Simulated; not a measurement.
**pyrazine, between Ni atomic chains**

Wanted: the relaxed junction, T(E), conductance and thermopower.

Main program and level: unnamed code; DFT PBE, plane waves, PAW; relaxation of a junction, electrodes held but for their tips, in the first sound run; inputs show where later runs differ.

### Step 1. Starting point

The cell holds 22 atoms: 12 Ni, 2 N, 4 C and 4 H. Its edges and angles: a = 10.630 Å, b = 7.000 Å, c = 30.989 Å, α = 90.0°, β = 90.0°, γ = 90.0°. Electrodes: Ni atomic chain; the apex atoms were set 7.009 Å apart; the free molecule is c1cnccn1. Regions: lower lead, 6 atoms (6 Ni); bridge, 10 atoms (2 N, 4 C and 4 H); upper lead, 6 atoms (6 Ni). Vacuum lies along a and b. The structure is stacked along c, and the current runs across the ab planes.

### Step 2. Relaxation of the scattering region

The bridge and the electrodes' tips relax, while 8 atoms stay at the lead's spacing, so that the ends still repeat as a lead. A lower cutoff serves here, since only the geometry is wanted.

The input, input.yaml:

```yaml
crystal:
  lattice:
    - [10.63, 0.0, 0.0]
    - [0.0, 7.0, 0.0]
    - [0.0, 0.0, 30.9886495925]
  atoms:
    - { symbol: Ni, position: [0.500000021, 0.499984017, 0.0], spin: 1.0 }
    - { symbol: Ni, position: [0.500000021, 0.499984017, 0.070348338], spin: 1.0 }
    - { symbol: Ni, position: [0.500000021, 0.499984017, 0.140696676], spin: 1.0 }
    - { symbol: Ni, position: [0.500000021, 0.499984017, 0.211045014], spin: 1.0 }
    - { symbol: Ni, position: [0.500000021, 0.499984017, 0.281393353], spin: 1.0 }
    - { symbol: Ni, position: [0.500000021, 0.499984017, 0.351741691], spin: 1.0 }
    - { symbol: "N", position: [0.500000015, 0.499997942, 0.419072795] }
    - { symbol: C, position: [0.392576879, 0.500002666, 0.442475673] }
    - { symbol: C, position: [0.392577012, 0.500002479, 0.487175981] }
    - { symbol: "N", position: [0.500000089, 0.499998301, 0.510578867] }
    - { symbol: C, position: [0.607423233, 0.500004053, 0.487176003] }
    - { symbol: C, position: [0.607423141, 0.500002897, 0.442475673] }
    - { symbol: H, position: [0.305669169, 0.500015983, 0.424185765] }
    - { symbol: H, position: [0.305669325, 0.500015101, 0.505465719] }
    - { symbol: H, position: [0.694330503, 0.500015611, 0.505466063] }
    - { symbol: H, position: [0.694330831, 0.500014476, 0.424185871] }
    - { symbol: Ni, position: [0.500000021, 0.499984017, 0.577909971], spin: 1.0 }
    - { symbol: Ni, position: [0.500000021, 0.499984017, 0.648258309], spin: 1.0 }
    - { symbol: Ni, position: [0.500000021, 0.499984017, 0.718606647], spin: 1.0 }
    - { symbol: Ni, position: [0.500000021, 0.499984017, 0.788954986], spin: 1.0 }
    - { symbol: Ni, position: [0.500000021, 0.499984017, 0.859303324], spin: 1.0 }
    - { symbol: Ni, position: [0.500000021, 0.499984017, 0.929651662], spin: 1.0 }
magnetization:
  spin_polarized: true
kpoints:
  mp_grid: { grid: [1, 1, 1] }
scf:
  occupations: { method: fermi_dirac, width: 0.1 }
hamiltonian:
  xc: pbe
relax:
  constraints: [{ sites: [0, 1, 2, 3, 18, 19, 20, 21] }]
  f_tol: 0.07
  max_steps: 30
basis:
  ecutwfc: "340 eV"
```

Run with:

```console
$ dft run input.yaml --threads 8 --pin off --max-ram 16384MiB --backend cpu --events-out ev --progress --plain --runs-dir out
```

Numbers of over 12 decimals in the logs are rounded to 6 here.

The log of the run:

```text
Warning: the atoms were moved onto the symmetric positions of the space group found under crystal.symmetry.tolerance 1.0e-5 (fractional; no operation is sought that the atoms, as they stand in a round, miss by more than twice it, and no atom is moved by as much as it), and the run uses the moved positions. Before a round's move an operation carried an atom to 1.19e-5 Å from where it should land, the largest such dist [...]
Warning: at least one further symmetry operation maps every atom of the structure, as the run holds it, onto an atom to within 4.17e-5 (fractional), and is not used: no operation is sought that the atoms, as the run holds them, miss by more than 2.00e-5, twice crystal.symmetry.tolerance (1.0e-5). The run uses 4 unitary operations. The run imposes no operation that its atoms and lattice do not hold. Figures that only  [...]
Warning: basis.ecutwfc = 340 eV is below the records' recommended 420 eV, and the density's cutoff is lower with it unless basis.ecutrho_ratio is high enough to keep the records' density cutoff: compare with a run at a higher cutoff
Engine: dft, aarch64-unknown-linux-gnu
Pseudopotentials: kind: paw
Pseudopotential: Ni, paw, valence charge 18, recommended cutoff 420 eV (normal), Ni.paw
Pseudopotential: N, paw, valence charge 5, recommended cutoff 420 eV (normal), N.paw
Pseudopotential: C, paw, valence charge 4, recommended cutoff 420 eV (normal), C.paw
Pseudopotential: H, paw, valence charge 1, recommended cutoff 420 eV (normal), H.paw
Functional definition: PBE
  parameter kappa = 0.804
  parameter beta = 0.066725
  exchange = pbe_x(kappa = kappa, mu = beta*pi^2/3)
  correlation = pbe_c(beta = beta)
Crystal: 22 atoms, lattice volume = 2305.865 Å³
Basis set: ecut = 340 eV, 32843 PW (Γ), exchange–correlation on 128×90×384 points (8 copies of the dense FFT grid, shifted against one another)
Bands: 155, of which v1, the nominal top of the filled ones, is band 123 counted from 1 (122 counted from 0)
Symmetry: 4 space group operations
Space group: Pmm2 (ITA 25), of the structure as read, at distance tolerance 1.3e-4 Å
Magnetic group: BNS 25.57 (UNI 155), of the structure as read, at distance tolerance 1.3e-4 Å
k-points: 1
Non-local potential: Ni, projectors of the file, l = 0: 3, l = 1: 2, l = 2: 3, l = 3: 1
Non-local potential: N, projectors of the file, l = 0: 2, l = 1: 2, l = 2: 1
Non-local potential: C, projectors of the file, l = 0: 2, l = 1: 2, l = 2: 1
Non-local potential: H, projectors of the file, l = 0: 2, l = 1: 1
PAW form: soft (Blöchl's): semilocal exchange-correlation on the pseudo side does not see the compensation charge
PAW one-centre angular grid: Ni, 590 points (default); XC on 64 Gauss nodes
PAW one-centre angular grid: N, 110 points (default); XC on 64 Gauss nodes
PAW one-centre angular grid: C, 110 points (default); XC on 64 Gauss nodes
PAW one-centre angular grid: H, 110 points (default); XC on 64 Gauss nodes
Initial density: superposition of atomic densities (neutral atoms: chi_scale 0, normalization atom)
Starting moments: Σ|m| = 12 μB on 12 of 22 sites
Initial wavefunctions: pseudopotential atomic-orbital guess
Functional: x = pbe(κ = 0.804, μ = 0.219515), c = pbe(β = 0.066725)
SCF iter   1: F=—  HF=-71868.935166 eV  |F-HF|=—  |Δ(HF+E_count)|=         —  Δρ=2.98e-2 (↑2.98e-2 ↓1.60e-2)  dr2=4.28e1  dr2_m=2.68e0  M=15.172 μB ∫|m|=15.273 μB  β_m=0.30  ethr=3.10e-3  ⟨swp⟩=7.0  Hψ=1325  notcnv=0  defer=8
Mixer restart at iter 1: flushing history
preconditioner: auto → LDOS  [metal: Δε(μ)=0.033 eV  Ē_g=5.597 eV  σ=0.100 eV  W_gap=0.08  n_scr=244 (ndim 8)  ℏωp=9.3 eV  f_vac=0.734  D(μ)=50.09/eV (n_scr^D=296)]
spin=Collinear: LDOS preconditioning applied to the charge; magnetization (m = ρ↑ − ρ↓) channel mixes plain (no charge-response kernel on spin).
SCF iter   2: F=—  HF=-71871.032238 eV  |F-HF|=—  |Δ(HF+E_count)|=    2.10e0  Δρ=1.66e-2 (↑1.66e-2 ↓1.09e-2)  dr2=1.47e1  dr2_m=1.54e0  M=15.157 μB ∫|m|=15.345 μB  β_m=0.50  ethr=3.10e-3  ⟨swp⟩=3.0  Hψ=558  notcnv=0  defer=24
SCF iter   3: F=—  HF=-71876.825859 eV  |F-HF|=—  |Δ(HF+E_count)|=    5.79e0  Δρ=4.70e-3 (↑3.68e-3 ↓4.70e-3)  dr2=1.13e0  dr2_m=7.73e-2  M=14.117 μB ∫|m|=14.910 μB  β_m=0.54  ethr=3.10e-3  ⟨swp⟩=4.5  Hψ=558  notcnv=0  defer=21
SCF iter   4: F=—  HF=-71878.117332 eV  |F-HF|=—  |Δ(HF+E_count)|=    1.29e0  Δρ=2.52e-3 (↑1.76e-3 ↓2.52e-3)  dr2=1.28e-1  dr2_m=6.45e-2  M=13.838 μB ∫|m|=14.808 μB  β_m=0.77  ethr=4.57e-4  ⟨swp⟩=3.0  Hψ=555  notcnv=0  defer=21
SCF iter   5: F=—  HF=-71878.465272 eV  |F-HF|=—  |Δ(HF+E_count)|=         —  Δρ=2.27e-3 (↑9.98e-4 ↓2.27e-3)  dr2=4.18e-2  dr2_m=5.09e-2  M=13.388 μB ∫|m|=14.324 μB  β_m=0.77  ethr=5.22e-5  ⟨swp⟩=2.0  Hψ=501  notcnv=0  defer=21
SCF iter   6: F=—  HF=-71878.515738 eV  |F-HF|=—  |Δ(HF+E_count)|=   5.05e-2  Δρ=1.27e-3 (↑2.91e-4 ↓1.27e-3)  dr2=2.74e-2  dr2_m=1.05e-2  M=13.271 μB ∫|m|=14.178 μB  β_m=0.89  ethr=1.70e-5  ⟨swp⟩=2.0  Hψ=486  notcnv=0  defer=21
SCF iter   7: F=—  HF=-71878.522394 eV  |F-HF|=—  |Δ(HF+E_count)|=   6.66e-3  Δρ=7.60e-4 (↑2.88e-4 ↓7.60e-4)  dr2=1.51e-2  dr2_m=1.78e-3  M=13.213 μB ∫|m|=14.124 μB  β_m=0.74  ethr=1.12e-5  ⟨swp⟩=2.0  Hψ=505  notcnv=0  defer=21
SCF iter   8: F=—  HF=-71878.519903 eV  |F-HF|=—  |Δ(HF+E_count)|=   2.49e-3  Δρ=1.71e-4 (↑1.50e-4 ↓1.71e-4)  dr2=1.32e-3  dr2_m=1.63e-4  M=13.223 μB ∫|m|=14.136 μB  β_m=0.75  ethr=6.13e-6  ⟨swp⟩=2.0  Hψ=533  notcnv=0  defer=21
SCF iter   9: F=—  HF=-71878.520584 eV  |F-HF|=—  |Δ(HF+E_count)|=   6.80e-4  Δρ=1.24e-4 (↑2.83e-5 ↓1.24e-4)  dr2=2.47e-4  dr2_m=7.79e-5  M=13.229 μB ∫|m|=14.145 μB  β_m=0.73  ethr=5.36e-7  ⟨swp⟩=2.0  Hψ=475  notcnv=0  defer=21
SCF iter  10: F=—  HF=-71878.520656 eV  |F-HF|=—  |Δ(HF+E_count)|=   7.26e-5  Δρ=2.71e-5 (↑1.52e-5 ↓2.71e-5)  dr2=8.06e-6  dr2_m=6.69e-6  M=13.229 μB ∫|m|=14.147 μB  β_m=0.82  ethr=1.00e-7  ⟨swp⟩=2.0  Hψ=446  notcnv=0  defer=21
SCF iter  11: F=-71878.520595 eV  HF=-71878.520666 eV  |F-HF|=7.11e-5  |Δ(HF+E_count)|=   9.91e-6  Δρ=5.46e-5 (↑4.82e-6 ↓5.46e-5)  dr2=7.92e-5  dr2_m=1.55e-5  M=13.229 μB ∫|m|=14.148 μB  ethr=3.28e-9  ⟨swp⟩=1.5  Hψ=790  notcnv=0
SCF 1 converged in 11 iterations: F = -71878.520595 eV  dr2 = 7.92e-5
  greatest PAW one-centre occupation: 1.002 electrons in one spin orbital (limit 2), on the Ni atom at site 16 (counted from 0), in its partial waves of l = 1
relax step   1: F+E_penalty+E_count = -71878.52059497 eV  Δ(F+E_penalty+E_count) = +0.000e0 eV  max|allowed force component| = 1.176e0 eV/Å  Δτ_max = 0.0000 Å  (11 SCF iters, dr2 threshold 1.00e-4 eV, accepted)
Initial density: handed on by an earlier stage of this run
[...]
SCF iter   9: F=—  HF=-71878.759544 eV  |F-HF|=—  |Δ(HF+E_count)|=   1.14e-6  Δρ=4.23e-6 (↑2.30e-6 ↓4.23e-6)  dr2=3.43e-7  dr2_m=8.70e-8  M=13.041 μB ∫|m|=13.982 μB  β_m=0.99  ethr=2.07e-10  ⟨swp⟩=2.5  Hψ=572  notcnv=0  defer=21
SCF iter  10: F=—  HF=-71878.759544 eV  |F-HF|=—  |Δ(HF+E_count)|=   5.24e-8  Δρ=4.21e-6 (↑1.62e-6 ↓4.21e-6)  dr2=2.40e-7  dr2_m=9.31e-8  M=13.041 μB ∫|m|=13.982 μB  β_m=0.99  ethr=1.39e-10  ⟨swp⟩=2.0  Hψ=574  notcnv=0  defer=21
SCF iter  11: F=—  HF=-71878.759545 eV  |F-HF|=—  |Δ(HF+E_count)|=   4.32e-7  Δρ=2.59e-6 (↑1.23e-6 ↓2.59e-6)  dr2=1.43e-7  dr2_m=2.69e-8  M=13.041 μB ∫|m|=13.983 μB  β_m=1.00  ethr=9.75e-11  ⟨swp⟩=2.0  Hψ=574  notcnv=0  defer=21
SCF iter  12: F=—  HF=-71878.759545 eV  |F-HF|=—  |Δ(HF+E_count)|=   4.34e-8  Δρ=2.37e-6 (↑1.18e-6 ↓2.37e-6)  dr2=1.26e-7  dr2_m=2.36e-8  M=13.041 μB ∫|m|=13.983 μB  β_m=0.99  ethr=5.81e-11  ⟨swp⟩=2.0  Hψ=573  notcnv=0  defer=21
SCF iter  13: F=—  HF=-71878.759545 eV  |F-HF|=—  |Δ(HF+E_count)|=   1.75e-7  Δρ=1.62e-6 (↑7.09e-7 ↓1.62e-6)  dr2=2.64e-8  dr2_m=1.49e-8  M=13.041 μB ∫|m|=13.983 μB  β_m=1.00  ethr=5.11e-11  ⟨swp⟩=2.0  Hψ=466  notcnv=0  defer=21
SCF iter  14: F=—  HF=-71878.759545 eV  |F-HF|=—  |Δ(HF+E_count)|=   2.58e-8  Δρ=1.54e-6 (↑3.79e-7 ↓1.54e-6)  dr2=2.14e-8  dr2_m=1.25e-8  M=13.041 μB ∫|m|=13.983 μB  β_m=1.00  ethr=1.07e-11  ⟨swp⟩=2.0  Hψ=564  notcnv=0  defer=21
SCF iter  15: F=—  HF=-71878.759545 eV  |F-HF|=—  |Δ(HF+E_count)|=   4.61e-8  Δρ=2.72e-6 (↑7.11e-7 ↓2.72e-6)  dr2=1.96e-7  dr2_m=3.64e-8  M=13.041 μB ∫|m|=13.982 μB  β_m=1.00  ethr=8.71e-12  ⟨swp⟩=2.0  Hψ=572  notcnv=0  defer=21
SCF iter  16: F=—  HF=-71878.759545 eV  |F-HF|=—  |Δ(HF+E_count)|=   7.29e-8  Δρ=1.04e-6 (↑6.36e-7 ↓1.04e-6)  dr2=2.07e-8  dr2_m=5.25e-9  M=13.041 μB ∫|m|=13.983 μB  β_m=1.00  ethr=8.71e-12  ⟨swp⟩=2.0  Hψ=574  notcnv=0  defer=21
SCF iter  17: F=—  HF=-71878.759545 eV  |F-HF|=—  |Δ(HF+E_count)|=   1.00e-8  Δρ=1.05e-6 (↑3.99e-7 ↓1.05e-6)  dr2=1.70e-8  dr2_m=4.34e-9  M=13.041 μB ∫|m|=13.982 μB  β_m=1.00  ethr=8.40e-12  ⟨swp⟩=2.0  Hψ=572  notcnv=0  defer=21
SCF iter  18: F=—  HF=-71878.759545 eV  |F-HF|=—  |Δ(HF+E_count)|=   3.17e-8  Δρ=8.99e-7 (↑2.50e-7 ↓8.99e-7)  dr2=9.23e-9  dr2_m=4.33e-9  M=13.041 μB ∫|m|=13.982 μB  β_m=1.00  ethr=6.93e-12  ⟨swp⟩=2.0  Hψ=569  notcnv=0  defer=21
SCF iter  19: F=-71878.759545 eV  HF=-71878.759545 eV  |F-HF|=5.49e-8  |Δ(HF+E_count)|=   2.31e-8  Δρ=1.52e-6 (↑2.84e-7 ↓1.52e-6)  dr2=6.70e-8  dr2_m=1.00e-8  M=13.041 μB ∫|m|=13.982 μB  ethr=3.75e-12  ⟨swp⟩=1.0  Hψ=883  notcnv=0
SCF 5 converged in 19 iterations: F = -71878.759545 eV  dr2 = 6.70e-8
relax step   5: F+E_penalty+E_count = -71878.75954528 eV  Δ(F+E_penalty+E_count) = -1.906e-3 eV  max|allowed force component| = 2.435e-2 eV/Å  Δτ_max = 0.0113 Å  (19 SCF iters, accepted)
NSCF: frozen V_eff on 1 k-points
the band table was solved once a step of the walk had ended and its energy, with any forces and stress, was formed, with the checks that follow a solve (1501 applications of the Hamiltonian). They found nothing against the state; the energy, forces and stress were not computed again (output.eigenvalues in the input reference)
SCF converged after 19 iterations
Magnetization: 13.0407 μB (129.5204 up, 116.4796 down)
Absolute magnetization: 13.9846 μB (∫|ρ↑−ρ↓|, with the PAW one-centre terms)
Spin contamination: 0.2605 ħ² per cell (⟨S²⟩ above its minimum at these occupations)
Per-site moments (μB) at R_I (Å): [(1.098767, 0.899250), (1.101006, 0.899250), (1.107549, 0.899250), (1.083766, 0.899250), (1.124898, 0.926852), (0.805110, 0.786862), (-0.029544, 0.564826), (-0.0037439, 0.449869), (-0.0037439, 0.449869), (-0.029544, 0.564826), (-0.0037439, 0.449869), (-0.0037439, 0.449869), (0.000742791, 0.449869), (0.000742791, 0.449869), (0.000742791, 0.449869), (0.000742791, 0.449869), (0.805110, 0.786862), (1.124898, 0.926852), (1.083766, 0.899250), (1.107549, 0.899250), (1.101006, 0.899250), (1.098767, 0.899250)]
Free energy (F): -71878.759545 eV
Harris-Foulkes:  -71878.759545 eV  (|F-HF|=5.49e-8)
Internal energy: -71877.497960 eV  (E = F + TS)
E sigma→0 (E₀):  -71878.128752 eV
Entropy (-TS):   -1.261586 eV (-57.345 meV/atom)
Fermi energy:    -2.981830 eV
--- Per-component energies (eV) ---
  E_band       = -8193.703248
  E_kinetic    = 4039.668206
  E_local      = -114401.541544  (includes V_loc(G=0)·N_el)
  E_nonlocal   = 7970.026313
  E_hartree    = 51222.619656
  E_xc         = -1311.160104
  E_vxc        = -1672.925985  (∫ρ·V_xc dr)
  E_paw        = -20319.345086  (= ΣΔE_a)
  E_vpaw       = -6574.146891  (= ΣTr[D̂ρ^β])
  E_aug_tail   = -0.009922  (compensation charges beyond the density's cutoff)
  E_ewald      = 922.244521
  E_smearing   = -1.261586  (= −TS)
  E_closure    = 0.000000  (closes the sum)
  Σ components = -71878.759545   (vs F -71878.759545, Δ=0.00e0)
--- Forces (eV/Å), atoms counted from 1 ---
  atom   1  Ni    -0.00000000    -0.00000017     0.04580795
  atom   2  Ni    -0.00000000    -0.00000097    -0.02599038
  atom   3  Ni     0.00000000     0.00000342     0.08839389
  atom   4  Ni    -0.00000000    -0.00000339     0.40170273
  atom   5  Ni     0.00000000     0.00000766     0.00744384
  atom   6  Ni     0.00000000     0.00000985     0.01269757
  atom   7  N     -0.00000000    -0.00012393    -0.02055402
  atom   8  C     -0.00409295     0.00012729     0.02435195
  atom   9  C     -0.00409295     0.00012729    -0.02435195
  atom  10  N     -0.00000000    -0.00012393     0.02055402
  atom  11  C      0.00409295     0.00012729    -0.02435195
  atom  12  C      0.00409295     0.00012729     0.02435195
  atom  13  H      0.00232701    -0.00007330    -0.00380612
  atom  14  H      0.00232701    -0.00007330     0.00380612
  atom  15  H     -0.00232701    -0.00007330     0.00380612
  atom  16  H     -0.00232701    -0.00007330    -0.00380612
  atom  17  Ni     0.00000000     0.00000985    -0.01269757
  atom  18  Ni     0.00000000     0.00000766    -0.00744384
  atom  19  Ni    -0.00000000    -0.00000339    -0.40170273
  atom  20  Ni     0.00000000     0.00000342    -0.08839389
  atom  21  Ni    -0.00000000    -0.00000097     0.02599038
  atom  22  Ni    -0.00000000    -0.00000017    -0.04580795
  max |Σ_I F_I| component: 9.11e-7 eV/Å
--- Band table (eV) ---
  k-point 0 ↑: bands = [... 119 lower, -3.9337, -3.9014, -3.8848, -3.8737, -3.8283, -3.7972, -3.7693, -3.7121, ... 28 higher]
  k-point 0 ↓: bands = [... 119 lower, -2.9582, -2.8805, -2.8488, -2.8363, -2.7869, -2.7324, -2.6240, -2.6206, ... 28 higher]
--- Relaxed structure (5 steps of the walk, 5 accepted, 0 SCFs on fresh bases) ---
  F+E_penalty+E_count = -71878.75954528 eV   max|allowed force component| = 2.435e-2 eV/Å
  atoms:
    - { symbol: Ni, position: [0.5, 0.499984, 4.499999977130121e-9] }
    - { symbol: Ni, position: [0.5, 0.499984, 0.070348] }
    - { symbol: Ni, position: [0.5, 0.499984, 0.1406966805] }
    - { symbol: Ni, position: [0.5, 0.499984, 0.211045] }
    - { symbol: Ni, position: [0.5, 0.499989, 0.284345] }
    - { symbol: Ni, position: [0.5, 0.499991, 0.356853] }
    - { symbol: N, position: [0.5, 0.499994, 0.418409] }
    - { symbol: C, position: [0.392059, 0.499992, 0.442522] }
    - { symbol: C, position: [0.392059, 0.499992, 0.487130] }
    - { symbol: N, position: [0.5, 0.499994, 0.511243] }
    - { symbol: C, position: [0.607941, 0.499992, 0.487130] }
    - { symbol: C, position: [0.607941, 0.499992, 0.442522] }
    - { symbol: H, position: [0.303350, 0.499998, 0.424842] }
    - { symbol: H, position: [0.303350, 0.499998, 0.504810] }
    - { symbol: H, position: [0.696650, 0.499998, 0.504810] }
    - { symbol: H, position: [0.696650, 0.499998, 0.424842] }
    - { symbol: Ni, position: [0.5, 0.499991, 0.572799] }
    - { symbol: Ni, position: [0.5, 0.499989, 0.645307] }
    - { symbol: Ni, position: [0.5, 0.499984, 0.718606652] }
    - { symbol: Ni, position: [0.5, 0.499984, 0.7889549905] }
    - { symbol: Ni, position: [0.5, 0.499984, 0.859303] }
    - { symbol: Ni, position: [0.5, 0.499984, 0.929652] }
```

The job ended after 92 s (8 threads of Arm Neoverse V1, shared host; peak memory 2.2 GiB).

The steps of the relaxation:

```tsv
step	energy less that of the first step (eV)	largest force component (eV/Å)
1	0.0000	1.1760
2	-0.1052	0.9209
3	-0.1767	0.8237
4	-0.2370	0.1159
5	-0.2389	0.0244
```

Forces are held to the 4 operations that the run works with; a distortion that breaks them can't arise in this run.

The atoms that moved most (Å):

```tsv
atom	dx	dy	dz	length
Ni6	0.000	0.000	0.158	0.158
Ni17	0.000	0.000	-0.158	0.158
Ni5	0.000	0.000	0.091	0.091
Ni18	0.000	0.000	-0.091	0.091
H15	0.025	0.000	-0.020	0.032
H13	-0.025	0.000	0.020	0.032
H16	0.025	0.000	0.020	0.032
H14	-0.025	0.000	-0.020	0.032
```

The relaxed structure:

```cif
data_structure
_symmetry_space_group_name_H-M 'P 1'
_symmetry_Int_Tables_number 1
_cell_length_a 10.6300
_cell_length_b 7.0000
_cell_length_c 30.9886
_cell_angle_alpha 90.000
_cell_angle_beta 90.000
_cell_angle_gamma 90.000
_cell_volume 2305.87
loop_
_atom_site_label
_atom_site_type_symbol
_atom_site_fract_x
_atom_site_fract_y
_atom_site_fract_z
_atom_site_occupancy
Ni1 Ni 0.50000 0.49998 0.00000 1
Ni2 Ni 0.50000 0.49998 0.07035 1
Ni3 Ni 0.50000 0.49998 0.14070 1
Ni4 Ni 0.50000 0.49998 0.21105 1
Ni5 Ni 0.50000 0.49999 0.28435 1
Ni6 Ni 0.50000 0.49999 0.35685 1
N7 N 0.50000 0.49999 0.41841 1
C8 C 0.39206 0.49999 0.44252 1
C9 C 0.39206 0.49999 0.48713 1
N10 N 0.50000 0.49999 0.51124 1
C11 C 0.60794 0.49999 0.48713 1
C12 C 0.60794 0.49999 0.44252 1
H13 H 0.30335 0.50000 0.42484 1
H14 H 0.30335 0.50000 0.50481 1
H15 H 0.69665 0.50000 0.50481 1
H16 H 0.69665 0.50000 0.42484 1
Ni17 Ni 0.50000 0.49999 0.57280 1
Ni18 Ni 0.50000 0.49999 0.64531 1
Ni19 Ni 0.50000 0.49998 0.71861 1
Ni20 Ni 0.50000 0.49998 0.78895 1
Ni21 Ni 0.50000 0.49998 0.85930 1
Ni22 Ni 0.50000 0.49998 0.92965 1
```

This step gave:

- energy at zero smearing: -71878.1288 eV
- total moment: 13.04 μB
- absolute moment: 13.98 μB

Site moment by atom:

```tsv
atom	site moment (μB)
Ni1	1.10
Ni2	1.10
Ni3	1.11
Ni4	1.08
Ni5	1.12
Ni6	0.81
N7	-0.03
C8	0.00
C9	0.00
N10	-0.03
C11	0.00
C12	0.00
H13	0.00
H14	0.00
H15	0.00
H16	0.00
Ni17	0.81
Ni18	1.12
Ni19	1.08
Ni20	1.11
Ni21	1.10
Ni22	1.10
```

The largest force component on a free atom ends at 0.024 eV/Å, under the limit of 0.07. The apex atoms end 6.69 Å apart, and their nearest bridge atoms lie at 1.91 Å (Ni–N) and 1.91 Å (Ni–N).

(Continued in part 2 of 3.)

[Logs are printed without paths, hosts, clocks, repeated set-up lines and the standing remarks that a program may print on its own settings, such as how far it seeks lower states.]

[Hosts, paths, dates, database ids (printed as entryN), source tags and the programs' standing remarks are cut or masked in the printed files.]
